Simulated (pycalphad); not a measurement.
All values are pycalphad results on the COST 507 light-alloy database (1999) (1 atm), not direct measurements. The database dates from 1999; later assessments differ in places, in temperatures and in the compounds included. Amounts are mole fractions of atoms.

Task: Give the equilibrium state of Mg-33.65Cu (at.%) at 475 K.

Result: CUMG2, fraction 0.990, with 33.3 Cu at.%; LAVES_C15, fraction 0.010, with 66.5 Cu at.%.

Database names, with the compositions (at.%) that they take in these runs: CUMG2: Mg 67 Cu 33; LAVES_C15: Cu 64-67 Mg 33-36.
